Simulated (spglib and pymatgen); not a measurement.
Space group Pnma (No. 62); a = 17.659 Å, b = 6.801 Å, c = 6.513 Å, α = 90.00°, β = 90.00°, γ = 90.00°

```tsv
atom	site	symmetry	x	y	z
Rb	4c	.m.	0.2941	0.2500	0.4699
P	4c	.m.	0.0973	0.2500	0.2184
Pb	4c	.m.	0.0184	0.2500	0.7117
S	4c	.m.	0.1601	0.2500	0.9551
S	4c	.m.	0.4827	0.2500	0.3461
S	8d	1	0.1208	0.0070	0.3932
```

Question: Expand the sites to the full conventional cell.

Answer: 28 atoms, in fractional coordinates:

| atom | x | y | z |
|---|---|---|---|
| Rb | 0.2059 | 0.7500 | 0.9699 |
| Rb | 0.2941 | 0.2500 | 0.4699 |
| Rb | 0.7059 | 0.7500 | 0.5301 |
| Rb | 0.7941 | 0.2500 | 0.0301 |
| P | 0.0973 | 0.2500 | 0.2184 |
| P | 0.4027 | 0.7500 | 0.7184 |
| P | 0.5973 | 0.2500 | 0.2816 |
| P | 0.9027 | 0.7500 | 0.7816 |
| Pb | 0.0184 | 0.2500 | 0.7117 |
| Pb | 0.4816 | 0.7500 | 0.2117 |
| Pb | 0.5184 | 0.2500 | 0.7883 |
| Pb | 0.9816 | 0.7500 | 0.2883 |
| S | 0.1601 | 0.2500 | 0.9551 |
| S | 0.3399 | 0.7500 | 0.4551 |
| S | 0.6601 | 0.2500 | 0.5449 |
| S | 0.8399 | 0.7500 | 0.0449 |
| S | 0.0173 | 0.7500 | 0.8461 |
| S | 0.4827 | 0.2500 | 0.3461 |
| S | 0.5173 | 0.7500 | 0.6539 |
| S | 0.9827 | 0.2500 | 0.1539 |
| S | 0.1208 | 0.0070 | 0.3932 |
| S | 0.1208 | 0.4930 | 0.3932 |
| S | 0.3792 | 0.5070 | 0.8932 |
| S | 0.3792 | 0.9930 | 0.8932 |
| S | 0.6208 | 0.0070 | 0.1068 |
| S | 0.6208 | 0.4930 | 0.1068 |
| S | 0.8792 | 0.5070 | 0.6068 |
| S | 0.8792 | 0.9930 | 0.6068 |

Coordinates from mp-1193252 of the Materials Project (computed, not measured). Analysis: spglib and pymatgen, 0.01 Å.
